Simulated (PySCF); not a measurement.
Gas-phase reaction: 4 SiH₄ + 2 C₃H₄ (allene) + 2 CCl₄ → 4 CH₃SiHCl₂ + C₄H₈ (isobutene)

Method: PySCF energies plus ideal-gas RRHO corrections (1 bar). † marks an energy on the PBE0/def2-TZVP geometry and frequencies; other levels use their own. MP2 freezes the core. All species are closed-shell singlets. MP2 isn't extrapolated to the basis-set limit.

ωB97M-V/def2-TZVP† gives ΔH°(298 K) = -1890 kJ.

What do PBE0/def2-SVP†, MP2/def2-SVP†, PBE0/def2-TZVP give?

PBE0/def2-SVP†: -1877 kJ; MP2/def2-SVP†: -1863 kJ; PBE0/def2-TZVP: -1888 kJ. For scale, ΔH°(298 K) is -1890 kJ at this level, -1889 kJ at ωB97X-V/def2-TZVP†, and runs from -1935 to -1310 kJ over the 19 levels computed.
